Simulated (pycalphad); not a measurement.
Phase fractions of Al-22.4Ta (at.%)

All values are pycalphad results on the COST 507 light-alloy database (1999) (1 atm), not direct measurements. The data set is of 1999 and partly superseded. Phase fractions are per mole of atoms. Diffusion is slow at the low end, where real alloys seldom reach equilibrium.

| T (K) | LIQUID | AL3M_D022 | FCC_A1 |
|---|---|---|---|
| 1900 | 1.000 | - | - |
| 1800 | 0.173 | 0.827 | - |
| 1700 | 0.131 | 0.869 | - |
| 1600 | 0.117 | 0.883 | - |
| 1500 | … | … | - |
| 1400 | 0.107 | 0.893 | - |
| 1300 | 0.105 | 0.895 | - |
| 1200 | 0.105 | 0.895 | - |
| 1100 | 0.104 | 0.896 | - |
| 1000 | 0.104 | 0.896 | - |
| 900 | - | 0.896 | 0.104 |
| 800 | - | 0.896 | 0.104 |
| 700 | - | 0.896 | 0.104 |
| 600 | - | 0.896 | 0.104 |
| 500 | - | 0.896 | 0.104 |

**Question.** Some entries are withheld; supply them.

**Answer.** 
- 1500, LIQUID: 0.110
- 1500, AL3M_D022: 0.890

Database names, with the compositions (at.%) that they take in these runs: AL3M_D022: Al 75 Ta 25. FCC_A1 is fcc.
